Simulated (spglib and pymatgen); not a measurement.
YbNi3: a form to analyse

```yaml
crystal:
  lattice:
    - [2.43726, 1.40716, 8.00049]
    - [-2.43726, 1.40716, 8.00049]
    - [0.00000, -2.81431, 8.00049]
  atoms:
    - { symbol: Yb, position: [0.14008, 0.14008, 0.14008] }
    - { symbol: Yb, position: [0.85992, 0.85992, 0.85992] }
    - { symbol: Yb, position: [0.00000, 0.00000, 0.00000] }
    - { symbol: Ni, position: [0.08305, 0.58209, 0.58209] }
    - { symbol: Ni, position: [0.91695, 0.41792, 0.41792] }
    - { symbol: Ni, position: [0.41791, 0.41791, 0.91695] }
    - { symbol: Ni, position: [0.58208, 0.58208, 0.08305] }
    - { symbol: Ni, position: [0.58208, 0.08305, 0.58209] }
    - { symbol: Ni, position: [0.41791, 0.91695, 0.41792] }
    - { symbol: Ni, position: [0.33249, 0.33249, 0.33249] }
    - { symbol: Ni, position: [0.66751, 0.66751, 0.66751] }
    - { symbol: Ni, position: [0.50000, 0.50000, 0.50000] }
```

Question: Give it as an XYZ file.

Answer: 
```xyz
12
Lattice="2.4373 1.4072 8.0005 -2.4373 1.4072 8.0005 0.0000 -2.8143 8.0005" Properties=species:S:1:pos:R:3 pbc="T T T"
Yb     0.0000     0.0000     3.3621
Yb     0.0000     0.0000    20.6393
Yb     2.4373     1.4072     8.0005
Ni    -1.2163    -0.7022     9.9784
Ni     1.2163     0.7022    14.0231
Ni     0.0000    -1.4044    14.0231
Ni     0.0000     1.4044     9.9784
Ni     1.2163    -0.7022     9.9784
Ni    -1.2163     0.7022    14.0231
Ni     0.0000     0.0000     7.9803
Ni     0.0000     0.0000    16.0212
Ni     0.0000     0.0000    12.0007
```

The structure is the DFT-relaxed one (GGA, GGA+U or r2SCAN) of Materials Project entry mp-1095559. By spglib and pymatgen, symprec 0.01 Å.
